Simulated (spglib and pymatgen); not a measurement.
## Cs2NaTbCl6: a form to analyse

```yaml
crystal:
  lattice:
    - [0.00000, 5.46779, 5.46779]
    - [5.46779, 0.00000, 5.46779]
    - [5.46779, 5.46779, 0.00000]
  atoms:
    - { symbol: Cs, position: [0.75000, 0.75000, 0.75000] }
    - { symbol: Cs, position: [0.25000, 0.25000, 0.25000] }
    - { symbol: Na, position: [0.50000, 0.50000, 0.50000] }
    - { symbol: Tb, position: [0.00000, 0.00000, 0.00000] }
    - { symbol: Cl, position: [0.75710, 0.24290, 0.24290] }
    - { symbol: Cl, position: [0.24290, 0.75710, 0.75710] }
    - { symbol: Cl, position: [0.24290, 0.75710, 0.24290] }
    - { symbol: Cl, position: [0.75710, 0.24290, 0.75710] }
    - { symbol: Cl, position: [0.24290, 0.24290, 0.75710] }
    - { symbol: Cl, position: [0.75710, 0.75710, 0.24290] }
```

Question: Give the reciprocal lattice vectors (with 2π) and the volume of the Brillouin zone.

Answer: rows in 1/Å:
```
-0.5746   0.5746   0.5746
 0.5746  -0.5746   0.5746
 0.5746   0.5746  -0.5746
```

Zone volume 0.7587 Å⁻³.

Question: How many irreducible k-points remain of a Γ-centred 5×5×5 mesh, with time reversal?

Answer: 10 of 125.

Question: Which high-symmetry points and path would a band plot use?

Answer: One answer among several that fit: the path of Hinuma et al. (seekpath, lattice type cF2): Γ–X, X–U, K–Γ, Γ–L, L–W, W–X.

```csv
point,k1,k2,k3
Γ,0.0000,0.0000,0.0000
X,0.5000,0.0000,0.5000
U,0.6250,0.2500,0.6250
K,0.3750,0.3750,0.7500
L,0.5000,0.5000,0.5000
W,0.5000,0.2500,0.7500
```

Structure: Materials Project mp-568670, relaxed with DFT. Analysis: spglib and pymatgen, 0.01 Å.
